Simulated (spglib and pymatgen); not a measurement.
SmGa4Ni in Cmcm

```cif
data_Ga16Ni4Sm4
_chemical_formula_sum 'Sm4 Ga16 Ni4'
_space_group_name_H-M_alt 'Cmcm'
_space_group_IT_number 63
_space_group_name_Hall '-C 2c 2'
_cell_length_a 4.18251
_cell_length_b 15.43012
_cell_length_c 6.53712
_cell_angle_alpha 90.000
_cell_angle_beta 90.000
_cell_angle_gamma 90.000
loop_
_space_group_symop_operation_xyz
  'x, y, z'
  '-x, -y, -z'
  '-x, -y, z+1/2'
  'x, y, -z+1/2'
  'x, -y, -z'
  '-x, y, z'
  '-x, y, -z+1/2'
  'x, -y, z+1/2'
  'x+1/2, y+1/2, z'
  '-x+1/2, -y+1/2, -z'
  '-x+1/2, -y+1/2, z+1/2'
  'x+1/2, y+1/2, -z+1/2'
  'x+1/2, -y+1/2, -z'
  '-x+1/2, y+1/2, z'
  '-x+1/2, y+1/2, -z+1/2'
  'x+1/2, -y+1/2, z+1/2'
loop_
_atom_site_label
_atom_site_type_symbol
_atom_site_symmetry_multiplicity
_atom_site_Wyckoff_symbol
_atom_site_fract_x
_atom_site_fract_y
_atom_site_fract_z
_atom_site_occupancy
Sm1 Sm 4 c 0.00000 0.11746 0.25000 1
Ga1 Ga 4 b 0.00000 0.50000 0.00000 1
Ga2 Ga 4 c 0.00000 0.07260 0.75000 1
Ga3 Ga 8 f 0.00000 0.31381 0.05215 1
Ni1 Ni 4 c 0.00000 0.22401 0.75000 1
```

### Question
Describe the stacking of atomic layers parallel to (110) and the surface mesh of an ideal cut.

### Answer
Surface mesh 6.537 Å × 7.993 Å, angle 90.0°, area 52.25 Å². The stacking repeats (up to a lateral shift) every 4.037 Å. Layers (atoms within 0.1 Å grouped), per mesh:

```tsv
layer	height (Å)	atoms	gap to next (Å)
1	0.00	Ga2	0.36
2	0.36	Ni	0.43
3	0.79	Sm	0.18
4	0.97	Ga	0.59
5	1.56	Ga	0.18
6	1.74	Sm	0.43
7	2.17	Ni	0.36
8	2.53	Ga2	0.75
9	3.29	Ga2	0.75
```

Structure: Materials Project mp-1102499, relaxed with DFT. Analysis: spglib and pymatgen, 0.01 Å.
